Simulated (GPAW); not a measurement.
# Calculated records

### CdTe (F-43m): one start, several treatments of the self-energy

Symmetry: F-43m, No. 216, cubic system. The conventional cell has a = 6.410 Å, b = 6.410 Å, c = 6.410 Å, α = 90.00°, β = 90.00°, γ = 90.00°. Nearest to Cd lie 4 Te at 2.78 Å. Nearest to Te lie 4 Cd at 2.78 Å. Farther neighbours and most contacts between anions are not listed.

| Quantity | Value |
| --- | --- |
| method | DFT, LDA, plane waves, PAW (and 1 further level or step) |
| program | GPAW 26.7.0 |
| settings of one run | cutoff 450 eV, GPAW PAW setups 1.2.1 data release, 4×4×4 k-mesh, nbands 284 |
| cost | 4 runs, 23 min in all on 4 MPI ranks of AMD EPYC 7571, shared host (the runs of this entry) |
| notes | The database entry behind the starting cell differs from later determinations by our own check (an axis about 1.1 % short against later determinations). The cell and positions come from the Crystallography Open Database and are kept as given unless a step says otherwise. Limits: no spin-orbit coupling. Bands and cutoff are finite, so the gap is not at the basis limit. The miss can reach some tenths of an eV and take either sign; the mesh is an error of its own. The 4×4×4 mesh is coarse for this cell, which bears on the long-range parts of exchange and screening. |
| G0W0, Godby-Needs plasmon pole | 1.542 eV |
| G0W0, full frequency, Hilbert transform | 1.494 eV |
| G0W0, multipole | 1.551 eV |
| known limits | not at the basis limit; no spin-orbit coupling; coarse k mesh |

G0W0, full frequency, Hilbert transform: −0.048 eV against G0W0, Godby-Needs plasmon pole. G0W0, multipole: +0.009 eV against G0W0, Godby-Needs plasmon pole.

[Runs of the session that timed out or met a known fault of the program may be left out.]

[Hosts, paths, dates, database ids (printed as entryN), source tags and the programs' standing remarks are cut or masked in the printed files.]
